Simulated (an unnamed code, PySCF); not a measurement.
This unnamed-code input computes a PBE/def2-TZVPD energy:

Input for the unnamed code:
```yaml
crystal:
  periodic: [false, false, false]
  atoms:
    - {symbol: Be, position_ang: [-1.08798681, -0.64175935, 0.00467535]}
    - {symbol: Be, position_ang: [1.09965026, -0.62090850, 0.02888198]}
    - {symbol: Be, position_ang: [-0.01166345, 1.26266785, -0.03355733]}
basis:
  gaussian:
    orbitals: def2-TZVPD
hamiltonian:
  xc: {name: PBE}
output: {forces: true}
```

**Question.** Write an input for the same energy in PySCF and say what it gives.

**Answer.** 
```python
from pyscf import gto, scf, dft

mol = gto.M(
    atom='''
    Be   -1.08798681   -0.64175935    0.00467535
    Be    1.09965026   -0.62090850    0.02888198
    Be   -0.01166345    1.26266785   -0.03355733
    ''',
    basis='def2-tzvpd',
    charge=0,
    spin=0,
    verbose=4,
)

mf = dft.RKS(mol, xc='pbe').density_fit(auxbasis='def2-universal-jkfit')
mf.grids.level = 3
mf.conv_tol = 1e-9
mf.max_cycle = 100
mf.max_memory = 1500
mf.kernel()
if not mf.converged:
    mf = mf.newton()
    mf.kernel(mf.make_rdm1())
mf.analyze()
```
It gives -43.95730 Eh, and the unnamed code -43.95726 Eh, a difference of 0.04 mEh, from the treatment of integrals and grids.
